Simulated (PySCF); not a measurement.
Gas-phase reaction: 3 WF5OH + O3 → 3 WOF4 + 3 HOF

Computed with PySCF and rigid-rotor harmonic-oscillator thermochemistry at 1 bar. † marks an energy on the PBE0/def2-TZVP geometry and frequencies. CCSD(T) freezes the core. All species are closed-shell singlets. W: scalar-relativistic def2 core potential, no spin-orbit coupling. WF5OH: computed as isolated molecules; such fragments, hydroxides, amides, oligomers or adducts are transient or little studied in the gas. CCSD(T) isn't extrapolated to the basis-set limit. Strong static correlation: O3. Warning, large T1 diagnostic: O3, WF5OH, WOF4 (CCSD(T)/def2-SVP†).

ωB97X-V/def2-TZVP† gives ΔH°(298 K) = 494 kJ.

### Question
What do HF/def2-TZVP†, CCSD(T)/def2-SVP†, LDA/def2-TZVP† give?

### Answer
HF/def2-TZVP†: 401 kJ; CCSD(T)/def2-SVP†: 459 kJ; LDA/def2-TZVP†: 682 kJ. For scale, ΔH°(298 K) is 494 kJ at this level, 493 kJ at ωB97M-V/def2-TZVP†, and runs from 401 to 1233 kJ over the 17 levels computed.
